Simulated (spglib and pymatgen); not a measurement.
Film: ZrPRu, Pnma (No. 62), a = 6.4515 Å, b = 3.8828 Å, c = 7.3137 Å, α = β = γ = 90.00°.

Substrate: GaAs, F-43m (No. 216), a = b = c = 5.7502 Å, α = β = γ = 90.00°; face (111).

### Question
Find a small coincidence cell for low-index faces of ZrPRu on GaAs (111), and its misfit.

### Answer
This is not unique; one that fits is lattice matching after Zur and McGill, cells up to 250 Å², about 3 % in length and 1 % in angle, strain as put on the film; geometry alone, chemistry at the interface ignored.

```tsv
film face	film meshes	substrate meshes	area (Å²)	side 1 (Å)	side 2 (Å)	angle (°)	strain 1 (%)	strain 2 (%)
(100)	none	–	–	–	–	–	–	–
(010)	4	13	186.1	14.66	14.66	60.0	+0.2	-1.2
(001)	none	–	–	–	–	–	–	–
(110)	none	–	–	–	–	–	–	–
```

GaAs: The structure is the DFT-relaxed one (GGA, GGA+U or r2SCAN) of Materials Project entry mp-2534.

Structure: Materials Project mp-22268, relaxed with DFT. Worked out with spglib and pymatgen to 0.01 Å.
